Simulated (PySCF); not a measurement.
Gas-phase reaction: 2 SiHCl2 = SiHCl3 + SiHCl

Computed with PySCF and rigid-rotor harmonic-oscillator thermochemistry at 1 bar. † marks an energy on the PBE0/def2-TZVP geometry and frequencies; other levels use their own. Open shells (unrestricted): SiHCl2 (multiplicity 2); the rest are closed-shell singlets. SiHCl2, SiHCl: computed as isolated molecules; such fragments, hydroxides, amides, oligomers or adducts are transient or little studied in the gas. The harmonic model lacks anharmonicity and excited electronic states, which grow with temperature; levels with a mode under 35 cm⁻¹ are left out.

| level | ΔE electronic, kJ | ΔH°(298 K), kJ | ΔS°(298 K), J/K | ΔG°(1400 K), kJ |
|---|---|---|---|---|
| M06-2X/def2-TZVP† | -120 | -121 | -27 | -83 |
| PBE0/def2-QZVP† | -102 | -102 | -27 | -64 |
| PBE0/def2-SVP† | -107 | -108 | -27 | -69 |
| PBE0/def2-TZVP | -103 | -103 | -27 | -65 |
| LDA/def2-TZVP† | -120 | -120 | -27 | -82 |
| ωB97M-V/def2-TZVP† | -148 | -148 | -27 | -110 |
ΔH° is lowest at ωB97M-V/def2-TZVP† and highest at PBE0/def2-QZVP†. No reference value is set beside these.
